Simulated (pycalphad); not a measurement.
Phase fractions of Cu-4.79Cr (at.%)

CALPHAD calculation (pycalphad, COST 507 light-alloy database (1999)), 1 atm. The database dates from 1999; later assessments differ in places, in temperatures and in the compounds included. Amounts are mole fractions of atoms. Kinetics are ignored, which matters at the lower temperatures.

```tsv
T (°C)	liquid	bcc	fcc
1302	1.000	-	-
1227	0.991	0.009	-
1152	(withheld)	(withheld)	-
1077	0.970	0.030	-
1002	-	(withheld)	(withheld)
927	-	0.045	0.955
852	-	0.047	0.953
777	-	0.047	0.953
702	-	0.048	0.952
627	-	0.048	0.952
552	-	0.048	0.952
477	-	0.048	0.952
402	-	0.048	0.952
327	-	0.048	0.952
252	-	0.048	0.952
```

### Question
Fill in the missing entries.

### Answer

- 1152, liquid: 0.978
- 1152, bcc: 0.022
- 1002, bcc: 0.043
- 1002, fcc: 0.957
